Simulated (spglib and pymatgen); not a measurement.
Simulated powder pattern, Cu Kα, λ = 1.54184 Å (kinematic, ideal powder, no thermal factors, no anomalous dispersion; the 14 strongest lines at most, above 1 %, up to 2θ = 90°):

```csv
2θ (°),I/Imax (%)
23.21,24
34.30,31
35.43,100
35.50,18
43.73,37
50.08,6.5
50.19,9.4
56.72,14
57.54,17
63.56,12
63.70,18
68.72,7.2
74.92,21
74.96,7.6
```

Task: To which candidate does the pattern belong?
A. TbSi2RuRh, I-4m2 (No. 119), a = b = 4.1271 Å, c = 9.8037 Å, α = β = γ = 90.00°
B. Nd2Si4Ru3Rh, P-4m2 (No. 115), a = b = 4.1861 Å, c = 9.9492 Å, α = β = γ = 90.00°
C. Nd2CuSi3Rh2, Amm2 (No. 38), a = 4.1034 Å, b = 4.1329 Å, c = 17.1681 Å, α = β = γ = 90.00°
D. Nd2Si4RuRh3, P-4m2 (No. 115), a = b = 4.1404 Å, c = 10.1151 Å, α = β = γ = 90.00°

Result: D, Nd2Si4RuRh3, P-4m2 (No. 115), a = b = 4.1404 Å, c = 10.1151 Å, α = β = γ = 90.00°

Other candidates: Nd2CuSi3Rh2, DFT-relaxed, Materials Project mp-1220386; Nd2Si4Ru3Rh, DFT-relaxed, Materials Project mp-1220305; TbSi2RuRh, DFT-relaxed, Materials Project mp-1217478.

The structure is the DFT-relaxed one (GGA, GGA+U or r2SCAN) of Materials Project entry mp-1220300. Worked out with spglib and pymatgen to 0.01 Å.
